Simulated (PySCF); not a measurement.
Gas-phase reaction: 5 H₃SiNH₂ = 5 NH₃ + Si + i-Si₄H₁₀

Energies from PySCF, thermal terms from the rigid-rotor harmonic-oscillator model, ideal gas at 1 bar. † marks an energy on the PBE0/def2-TZVP geometry and frequencies; other levels use their own. MP2 and CCSD(T) freeze the core. 6-31G* has spherical d functions here. Open shells (unrestricted): Si (multiplicity 3); the rest are closed-shell singlets. Spin-orbit splitting is ignored; it lowers the true energy and changes the entropy of Si. B3LYP is the form with VWN-RPA correlation. H₃SiNH₂: computed as isolated molecules; such fragments, hydroxides, amides, oligomers or adducts are transient or little studied in the gas. MP2 isn't extrapolated to the basis-set limit. CCSD(T) isn't extrapolated to the basis-set limit.

```tsv
level	ΔH°(298 K), kJ
B3LYP/6-31G*	?
B3LYP/def2-TZVP†	?
BLYP/def2-TZVP†	586
CCSD(T)/def2-SVP†	551
M06-2X/def2-TZVP†	667
MP2/def2-SVP†	591
PBE/def2-SVP	?
PBE/def2-TZVP†	?
ωB97X-V/def2-TZVP†	644
```

Task: Some entries are withheld; supply them.

Result: 
- B3LYP/6-31G*, ΔH°(298 K), kJ: 591
- B3LYP/def2-TZVP†, ΔH°(298 K), kJ: 617
- PBE/def2-SVP, ΔH°(298 K), kJ: 563
- PBE/def2-TZVP†, ΔH°(298 K), kJ: 557
